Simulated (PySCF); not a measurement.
Gas-phase reaction: 2 BCl2OH ⇌ BO + BCl3 + Cl + H2O

Method: PySCF energies plus ideal-gas RRHO corrections (1 bar). † marks an energy on the PBE0/def2-TZVP geometry and frequencies. CCSD(T) freezes the core. Open shells (unrestricted): BO (multiplicity 2), Cl (multiplicity 2, electronic degeneracy 6); the rest are closed-shell singlets. Spin-orbit splitting is ignored; it lowers the true energy and changes the entropy of Cl. B3LYP is the form with VWN-RPA correlation. BCl2OH: computed as isolated molecules; such fragments, hydroxides, amides, oligomers or adducts are transient or little studied in the gas. CCSD(T) isn't extrapolated to the basis-set limit; its ΔH°(298 K) is 691.7 kJ in def2-SVP and 699.3 kJ in def2-TZVPP. The harmonic model lacks anharmonicity and excited electronic states, which grow with temperature; levels with a mode under 35 cm⁻¹ are left out. Internal rotation in BCl2OH is treated as a harmonic vibration of one conformer, which makes the entropy rough.

```tsv
level	ΔE electronic, kJ	ΔH°(298 K), kJ	ΔS°(298 K), J/K	ΔG°(1200 K), kJ
B3LYP/def2-TZVP†	710	696	258	386
CCSD(T)/def2-SVP†	706	692	258	382
HF/def2-TZVP†	613	599	258	289
PBE0/def2-QZVP†	737	723	258	413
r2SCAN/def2-TZVP†	736	721	258	412
```
ΔH° is lowest at HF/def2-TZVP† and highest at PBE0/def2-QZVP†. No reference value is set beside these.
